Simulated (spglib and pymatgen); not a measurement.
An unreduced description of a crystal follows.

```yaml
crystal:
  lattice:
    - [2.69253, 5.54623, -10.27009]
    - [-2.68191, 6.88852, -3.48927]
    - [1.08618, 2.64991, 4.39659]
  atoms:
    - { symbol: Co, position: [0.29168, 0.06557, 0.84946] }
    - { symbol: Co, position: [0.12474, 0.48419, 0.18252] }
    - { symbol: Co, position: [0.47424, 0.63143, 0.27318] }
    - { symbol: Co, position: [0.79168, 0.31725, 0.34946] }
    - { symbol: Co, position: [0.97424, 0.38627, 0.77318] }
    - { symbol: Co, position: [0.44218, 0.16349, 0.25880] }
    - { symbol: Co, position: [0.44218, 0.16349, 0.74112] }
    - { symbol: Co, position: [0.94218, 0.91833, 0.75880] }
    - { symbol: Co, position: [0.47424, 0.63143, 0.79086] }
    - { symbol: Co, position: [0.62474, 0.23251, 0.68252] }
    - { symbol: Co, position: [0.97424, 0.38627, 0.29086] }
    - { symbol: Co, position: [0.94218, 0.91833, 0.24112] }
    - { symbol: Sn, position: [0.60727, 0.22807, 0.16505] }
    - { symbol: Sn, position: [0.64670, 0.74415, 0.20448] }
    - { symbol: Sn, position: [0.80915, 0.32169, 0.86693] }
    - { symbol: Sn, position: [0.14670, 0.92863, 0.70448] }
    - { symbol: Sn, position: [0.76972, 0.80561, 0.82750] }
    - { symbol: Sn, position: [0.26972, 0.62113, 0.32750] }
    - { symbol: Sn, position: [0.10727, 0.52357, 0.66505] }
    - { symbol: Sn, position: [0.30915, 0.02619, 0.36693] }
```

Task: Reduce this cell to its standard setting and name the space group.

Result: Orthorhombic, point group mmm, Pearson symbol oP20; the primitive cell holds 20 atoms. Sites, in one of the equivalent choices of origin:

Space group Pnma (No. 62); a = 7.010 Å, b = 5.247 Å, c = 8.174 Å, α = 90.00°, β = 90.00°, γ = 90.00°

```
atom  site  symmetry       x       y       z
----  ----  --------  ------  ------  ------
Co      4c       .m.  0.4165  0.2500  0.3742
Co      8d         1  0.2340  0.0088  0.1226
Sn      4c       .m.  0.1009  0.2500  0.8523
Sn      4c       .m.  0.0615  0.2500  0.4078
```

Coordinates from mp-1190274 of the Materials Project (computed, not measured). By spglib and pymatgen, symprec 0.01 Å.
